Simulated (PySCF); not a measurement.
Gas-phase reaction: 2 H2BNH2 + 2 BH2 + 6 Cl → 2 BCl3.NH3 + B2H6

Energies from PySCF, thermal terms from the rigid-rotor harmonic-oscillator model, ideal gas at 1 bar. † marks an energy on the PBE0/def2-TZVP geometry and frequencies; other levels use their own. MP2 freezes the core. 6-31G* has spherical d functions here. Open shells (unrestricted): BH2 (multiplicity 2), Cl (multiplicity 2); the rest are closed-shell singlets. Spin-orbit splitting is ignored; it lowers the true energy and changes the entropy of Cl. Adducts (BCl3.NH3) have no counterpoise correction, and HF, PBE, BLYP, B3LYP and PBE0 lack dispersion. H2BNH2, BCl3.NH3: computed as isolated molecules; such fragments, hydroxides, amides, oligomers or adducts are transient or little studied in the gas. MP2 isn't extrapolated to the basis-set limit.

```tsv
level	ΔH°(298 K), kJ
BLYP/def2-TZVP†	-2059
HF/6-31G*	…
MP2/def2-TZVPP†	…
PBE/def2-SVP	-2381
PBE0/def2-SVP†	-2333
ωB97X-V/def2-TZVP†	…
```

Problem. What belongs in the gaps?

Solution. 
- HF/6-31G*, ΔH°(298 K), kJ: -1509
- MP2/def2-TZVPP†, ΔH°(298 K), kJ: -2340
- ωB97X-V/def2-TZVP†, ΔH°(298 K), kJ: -2281
